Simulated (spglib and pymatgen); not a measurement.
Simulated powder pattern, Fe Kα, λ = 1.93735 Å (kinematic, ideal powder, no thermal factors, no anomalous dispersion; the 14 strongest lines at most, above 1 %, up to 2θ = 90°):

```csv
2θ (°),I/Imax (%)
22.57,68
37.26,13
44.00,100
46.07,8.5
53.72,58
58.99,4.5
67.20,4.1
71.88,38
79.43,62
83.87,8.7
```

Pick the candidate that matches the pattern.
(A) VP2O7, C2/c (No. 15), a = 15.5758 Å, b = 4.3274 Å, c = 9.8825 Å, α = γ = 90.00°, β = 127.49°
(B) LiVO3, C2/c (No. 15), a = 10.2627 Å, b = 8.3271 Å, c = 5.8346 Å, α = γ = 90.00°, β = 111.59°
(C) MgV2O4, Fd-3m, origin choice 1 (No. 227), a = b = c = 8.5756 Å, α = β = γ = 90.00°
(D) Mg6VH16, Fm-3m (No. 225), a = b = c = 9.3936 Å, α = β = γ = 90.00°

C, MgV2O4, Fd-3m, origin choice 1 (No. 227), a = b = c = 8.5756 Å, α = β = γ = 90.00°

Other candidates: Mg6VH16, DFT-relaxed, Materials Project mp-1191096; VP2O7, DFT-relaxed, Materials Project mp-18942; LiVO3, DFT-relaxed, Materials Project mp-19373.

Structure: Materials Project mp-18900, relaxed with DFT. Analysis: spglib and pymatgen, 0.01 Å.
